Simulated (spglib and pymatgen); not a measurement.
CaPbO3 in Pnma

```cif
data_Ca4O12Pb4
_chemical_formula_sum 'Ca4 Pb4 O12'
_space_group_name_H-M_alt 'Pnma'
_space_group_IT_number 62
_space_group_name_Hall '-P 2ac 2n'
_cell_length_a 5.92801
_cell_length_b 8.17824
_cell_length_c 5.67799
_cell_angle_alpha 90.000
_cell_angle_beta 90.000
_cell_angle_gamma 90.000
loop_
_space_group_symop_operation_xyz
  'x, y, z'
  '-x, -y, -z'
  '-x+1/2, -y, z+1/2'
  'x+1/2, y, -z+1/2'
  'x+1/2, -y+1/2, -z+1/2'
  '-x+1/2, y+1/2, z+1/2'
  '-x, y+1/2, -z'
  'x, -y+1/2, z'
loop_
_atom_site_label
_atom_site_type_symbol
_atom_site_symmetry_multiplicity
_atom_site_Wyckoff_symbol
_atom_site_fract_x
_atom_site_fract_y
_atom_site_fract_z
_atom_site_occupancy
Ca1 Ca 4 c 0.06071 0.25000 0.98201 1
Pb1 Pb 4 b 0.00000 0.00000 0.50000 1
O1 O 8 d 0.19527 0.56596 0.18999 1
O2 O 4 c 0.43997 0.25000 0.12623 1
```

### Question
Describe the stacking of atomic layers parallel to (010) and the surface mesh of an ideal cut.

### Answer
Surface mesh 5.678 Å × 5.928 Å, angle 90.0°, area 33.66 Å². The stacking repeats (up to a lateral shift) every 8.178 Å. Layers (atoms within 0.1 Å grouped), per mesh:

```json
[
 {"layer": "1", "height (Å)": "0.00", "atoms": "O2", "formal charge": "-4", "gap to next (Å)": "0.54"},
 {"layer": "2", "height (Å)": "0.54", "atoms": "Pb2", "formal charge": "+8", "gap to next (Å)": "0.54"},
 {"layer": "3", "height (Å)": "1.08", "atoms": "O2", "formal charge": "-4", "gap to next (Å)": "1.51"},
 {"layer": "4", "height (Å)": "2.58", "atoms": "Ca2 O2", "formal charge": "0", "gap to next (Å)": "1.51"},
 {"layer": "5", "height (Å)": "4.09", "atoms": "O2", "formal charge": "-4", "gap to next (Å)": "0.54"},
 {"layer": "6", "height (Å)": "4.63", "atoms": "Pb2", "formal charge": "+8", "gap to next (Å)": "0.54"},
 {"layer": "7", "height (Å)": "5.17", "atoms": "O2", "formal charge": "-4", "gap to next (Å)": "1.51"},
 {"layer": "8", "height (Å)": "6.67", "atoms": "Ca2 O2", "formal charge": "0", "gap to next (Å)": "1.51"}
]
```

With formal charges Ca +2, Pb +4, O -2: the layers are charged, but a repeat unit that starts at layer 1 has no dipole, Tasker type II (non-polar for that cut).

Coordinates from mp-20079 of the Materials Project (computed, not measured). Analysis: spglib and pymatgen, 0.01 Å.
